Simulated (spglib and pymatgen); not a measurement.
**Ca2GeS4: a form to analyse**

An unreduced description of a crystal follows.

```
CELL_PARAMETERS angstrom
      0.00000     0.00000    -6.32884
     13.73189     0.00000    -6.32884
     13.73189    -8.22427     0.00000
ATOMIC_POSITIONS crystal
  Ca 0.47637 0.57606 0.64778
  Ca 0.98304 0.05270 0.89778
  Ca 0.48971 0.52934 0.14778
  Ca 0.48304 0.55270 0.39778
  Ca 0.98304 0.55270 0.89778
  Ca 0.52309 0.02934 0.14778
  Ca 0.44299 0.07606 0.64778
  Ca 0.48304 0.05270 0.39778
  Ge 0.04805 0.89583 0.64778
  Ge 0.91803 0.20957 0.14778
  Ge 0.23177 0.39583 0.64778
  Ge 0.73431 0.70957 0.14778
  S  0.45034 0.84621 0.93595
  S  0.51574 0.25919 0.85961
  S  0.90420 0.35961 0.14778
  S  0.92872 0.34621 0.93595
  S  0.35238 0.92255 0.35961
  S  0.03736 0.75919 0.85961
  S  0.57076 0.20961 0.14778
  S  0.08150 0.70961 0.14778
  S  0.44806 0.85961 0.14778
  S  0.61370 0.18285 0.43595
  S  0.51802 0.24579 0.64778
  S  0.06188 0.74579 0.64778
  S  0.88458 0.39579 0.64778
  S  0.87400 0.42255 0.35961
  S  0.09208 0.68285 0.43595
  S  0.39532 0.89579 0.64778
```

### Question
Reduce this cell to its standard setting and name the space group.

### Answer
Orthorhombic, point group mmm, Pearson symbol oP28; the primitive cell holds 28 atoms. Sites, in one of the equivalent choices of origin:

Space group Pnma (No. 62); a = 13.732 Å, b = 8.224 Å, c = 6.329 Å, α = 90.00°, β = 90.00°, γ = 90.00°

```
atom  site  symmetry       x       y       z
----  ----  --------  ------  ------  ------
Ca      4a        -1  0.0000  0.0000  0.0000
Ca      4c       .m.  0.2266  0.2500  0.5167
Ge      4c       .m.  0.4069  0.2500  0.0919
S       4c       .m.  0.0569  0.2500  0.2719
S       4c       .m.  0.0931  0.7500  0.2446
S       8d         1  0.3317  0.0382  0.2392
```

The structure is the DFT-relaxed one (GGA, GGA+U or r2SCAN) of Materials Project entry mp-540773. (spglib and pymatgen; tolerance 0.01 Å.)
